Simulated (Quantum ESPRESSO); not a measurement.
**Quadrupole interaction in Rb₂YInF₆**

```yaml
crystal:
  lattice:
    - [0.00000, 4.81881, 4.81881]
    - [4.81881, 0.00000, 4.81881]
    - [4.81881, 4.81881, 0.00000]
  atoms:
    - { symbol: Rb, position: [0.75000, 0.75000, 0.75000] }
    - { symbol: Rb, position: [0.25000, 0.25000, 0.25000] }
    - { symbol: Y, position: [0.00000, 0.00000, 0.00000] }
    - { symbol: In, position: [0.50000, 0.50000, 0.50000] }
    - { symbol: F, position: [0.77281, 0.22719, 0.22719] }
    - { symbol: F, position: [0.22719, 0.77281, 0.77281] }
    - { symbol: F, position: [0.22719, 0.77281, 0.22719] }
    - { symbol: F, position: [0.77281, 0.22719, 0.77281] }
    - { symbol: F, position: [0.22719, 0.22719, 0.77281] }
    - { symbol: F, position: [0.77281, 0.77281, 0.22719] }
```
The geometry is a computed Materials Project entry, not a measured one. It is Rb2YInF6 in Fm-3m; whether this form has been observed was not checked. Stability against distortions was not tested. Forces on the atoms reach 0.15 eV/Å at this level. The run has no spin polarisation.

Computed: field gradients by a PBE PAW density (pw.x of a modified build of Quantum ESPRESSO, JTH datasets) with the all-electron reconstruction of Petrilli and co-workers, 22.5 Ha, k-mesh 4×4×4 through Γ.

```tsv
site	site symmetry	Vzz (10²¹ V/m²)	η_Q	∣C_Q∣ (MHz)
Rb (atoms 1, 2)	-43m	0	–	0 (⁸⁵Rb)
Y (atom 3)	m-3m	0	–	–
In (atom 4)	m-3m	0	–	0 (¹¹⁵In)
F (atoms 5, 6, 7, 8, 9, 10)	4mm	1.36	0.00	–
```

Quadrupole moments taken as inputs (sizes, barn, from the tables of PySCF and pymatgen): ⁸⁵Rb 0.276, ¹¹⁵In 0.77.

Convention: |Vzz| is the largest principal value, η_Q = (Vxx − Vyy)/Vzz, |C_Q| = |eQVzz/h|. Cores are frozen. Against all-electron runs on small test molecules, this scheme's |Vzz| missed by −6 to +4 % (−29 % in KF) on F. Static lattice: thermal averaging is not included.
